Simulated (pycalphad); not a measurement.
CALPHAD calculation (pycalphad, COST 507 light-alloy database (1999)), 1 atm. The database dates from 1999; later assessments differ in places, in temperatures and in the compounds included. Kinetics are ignored, which matters at the lower temperatures.

Question: How does the equilibrium phase assembly of Al-0.23Cu-0.32Li (at.%) change on cooling from 827 °C to 127 °C?

Answer: 
| T (°C) | phases above | phases below |
|---|---|---|
| 659.2 | liquid | fcc + liquid |
| 645.8 | fcc + liquid | fcc |
| 308.7 | fcc | ALCU_THETA + fcc |
| 308.1 | ALCU_THETA + fcc | ALCULI_TB + ALCU_THETA + fcc |
| 308.1 | ALCULI_TB + ALCU_THETA + fcc | ALCULI_TB + fcc |
| 167.5 | ALCULI_TB + fcc | ALCULI_T1 + ALCULI_TB + fcc |
Changes were sought between steps of 20 K, so a narrower field can be missed.

Database names, with the compositions (at.%) that they take in these runs: ALCULI_TB: Al 60 Cu 32 Li 8; ALCULI_T1: Al 50 Cu 25 Li 25.
